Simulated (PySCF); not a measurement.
Level of theory: PBE-D3(BJ)/def2-TZVP // PBE0-D4/def2-TZVP (PySCF). Isolated molecules, 0 K electronic values unless said otherwise. One relaxed conformer stands for a flexible species; it need not be the lowest. Excitations are Tamm–Dancoff values on a coarser integration grid. The basis has no diffuse functions, so Rydberg states are missing or too high.

Reference species (SMILES): `[C-]#[N+][SiH2]Cl` (neutral, multiplicity 1).

The HOMO comes out as -7.56 eV and the T1 excitation (TDA) is 4.85 eV. The S1 excitation (TDA) is 6.15 eV. The S1–T1 gap (TDA) is 1.30 eV.

Changed species: `O[SiH2]Cl` (H–O–Si–Cl torsion 61°) (X = hydroxy; the reference has X = isocyano).

Q: Give the shifts of the HOMO, T1 excitation (TDA), S1 excitation (TDA) and S1–T1 gap (TDA).

A: the HOMO increases by 0.09 eV, to -7.47 eV; the T1 excitation (TDA) rises by 1.75 eV, to 6.60 eV; the S1 excitation (TDA) increases by 0.69 eV, to 6.84 eV; the S1–T1 gap (TDA) drops by 1.06 eV, to 0.24 eV.
